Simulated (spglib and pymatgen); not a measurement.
Simulated powder pattern, Fe Kα, λ = 1.93735 Å (kinematic, ideal powder, no thermal factors, no anomalous dispersion; the 14 strongest lines at most, above 1 %, up to 2θ = 90°):

```json
[
 {"2θ (°)": "26.71", "I/Imax (%)": "62"},
 {"2θ (°)": "31.67", "I/Imax (%)": "100"},
 {"2θ (°)": "35.50", "I/Imax (%)": "61"},
 {"2θ (°)": "36.74", "I/Imax (%)": "45"},
 {"2θ (°)": "39.20", "I/Imax (%)": "61"},
 {"2θ (°)": "41.07", "I/Imax (%)": "61"},
 {"2θ (°)": "46.46", "I/Imax (%)": "43"},
 {"2θ (°)": "52.01", "I/Imax (%)": "32"},
 {"2θ (°)": "53.91", "I/Imax (%)": "31"},
 {"2θ (°)": "56.24", "I/Imax (%)": "71"},
 {"2θ (°)": "58.39", "I/Imax (%)": "31"},
 {"2θ (°)": "58.56", "I/Imax (%)": "31"},
 {"2θ (°)": "59.81", "I/Imax (%)": "46"},
 {"2θ (°)": "61.19", "I/Imax (%)": "33"}
]
```

### Question
Pick the candidate that matches the pattern.
A) Eu2Si5Pt3, Ibam (No. 72), a = 10.1807 Å, b = 11.8075 Å, c = 6.0883 Å, α = β = γ = 90.00°
B) SiSbPt, Pbca (No. 61), a = 6.3548 Å, b = 6.3774 Å, c = 11.5501 Å, α = β = γ = 90.00°
C) Sc5Si7Pt9, P-6 (No. 174), a = b = 9.9709 Å, c = 3.8990 Å, α = β = 90.00°, γ = 120.00°
D) Pr2Si5Pt3, Ibam (No. 72), a = 10.0539 Å, b = 11.7078 Å, c = 6.1398 Å, α = β = γ = 90.00°

### Answer
B, SiSbPt, Pbca (No. 61), a = 6.3548 Å, b = 6.3774 Å, c = 11.5501 Å, α = β = γ = 90.00°

Other candidates: Sc5Si7Pt9, DFT-relaxed, Materials Project mp-13573; Pr2Si5Pt3, DFT-relaxed, Materials Project mp-1106159; Eu2Si5Pt3, DFT-relaxed, Materials Project mp-1105156.

The structure is the DFT-relaxed one (GGA, GGA+U or r2SCAN) of Materials Project entry mp-11152. By spglib and pymatgen, symprec 0.01 Å.
